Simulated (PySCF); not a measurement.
Gas-phase reaction: 3 Br2 + 3 F2O ⇌ 6 BrF + O3

Computed with PySCF and rigid-rotor harmonic-oscillator thermochemistry at 1 bar. † marks an energy on the PBE0/def2-TZVP geometry and frequencies; other levels use their own. CCSD(T) freezes the core. 6-31G* has spherical d functions here. All species are closed-shell singlets. B3LYP is the form with VWN-RPA correlation. Br: all electrons, no relativistic terms. CCSD(T) isn't extrapolated to the basis-set limit; its ΔH°(298 K) is -305.8 kJ in def2-SVP and -352.5 kJ in def2-TZVPP. The harmonic model lacks anharmonicity and excited electronic states, which grow with temperature; levels with a mode under 35 cm⁻¹ are left out. Strong static correlation: O3. Warning, large T1 diagnostic: O3 (CCSD(T)/def2-TZVPP†).

ΔH° and ΔS° at 298 K: B3LYP/def2-TZVP† -342 kJ, 136 J/K; BLYP/def2-TZVP† -350 kJ, 136 J/K; CCSD(T)/def2-TZVPP† -352 kJ, 136 J/K; HF/6-31G* -254 kJ, 138 J/K.

Problem. With the heat capacities included, give log10 K (1 bar) at 600, 800, 1000, 1800, 2500 K from B3LYP/def2-TZVP†, BLYP/def2-TZVP†, CCSD(T)/def2-TZVPP†, HF/6-31G*.

Solution. 
```csv
T (K),B3LYP/def2-TZVP†,BLYP/def2-TZVP†,CCSD(T)/def2-TZVPP†,HF/6-31G*
600,36.9,37.5,37.8,29.4
800,29.5,29.9,30.1,23.9
1000,25.0,25.3,25.5,20.5
1800,17.0,17.2,17.2,14.6
2500,14.1,14.3,14.3,12.5
```
